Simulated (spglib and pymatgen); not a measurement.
A powder of Y(AlGe)2 is trigonal.

Simulated powder pattern, Cu Kα, λ = 1.54184 Å (kinematic, ideal powder, no thermal factors, no anomalous dispersion; the 18 strongest lines at most, above 1 %, up to 2θ = 90°):

| 2θ (°) | I/Imax (%) |
|---|---|
| 13.37 | 9.8 |
| 26.93 | 4.7 |
| 27.52 | 100 |
| 36.34 | 70 |
| 40.89 | 7.5 |
| 42.12 | 66 |
| 47.94 | 25 |
| 50.70 | 4.8 |
| 51.06 | 18 |
| 56.82 | 19 |
| 60.15 | 14 |
| 65.69 | 9.5 |
| 68.26 | 15 |
| 72.06 | 11 |
| 73.20 | 18 |
| 76.34 | 10 |
| 76.98 | 11 |
| 81.17 | 10 |

**Question.** Index the lines and give the lattice centring and cell parameters.

**Answer.** Centring P, a = 4.2909 Å, b = 4.2909 Å, c = 6.6215 Å, α = 90.00°, β = 90.00°, γ = 120.00°. Lines: 13.37° (0001), 26.93° (0002), 27.52° (0 1 -1 1)+(1 0 -1 1), 36.34° (0 1 -1 2)+(1 0 -1 2), 40.89° (0003), 42.12° (1 1 -2 0), 47.94° (1 0 -1 3)+(0 1 -1 3), 50.70° (1 1 -2 2), 51.06° (2 0 -2 1)+(0 2 -2 1), 56.82° (2 0 -2 2)+(0 2 -2 2), 60.15° (1 1 -2 3), 65.69° (0 2 -2 3)+(2 0 -2 3), 68.26° (1 2 -3 1)+(2 1 -3 1), 72.06° (1 1 -2 4), 73.20° (1 2 -3 2)+(2 1 -3 2), 76.34° (0 1 -1 5)+(1 0 -1 5), 76.98° (3 0 -3 0), 81.17° (2 1 -3 3)+(1 2 -3 3). The structure behind the pattern has space group P-3m1 (No. 164); the lines alone need not fix it.

Coordinates from mp-10521 of the Materials Project (computed, not measured). (spglib and pymatgen; tolerance 0.01 Å.)
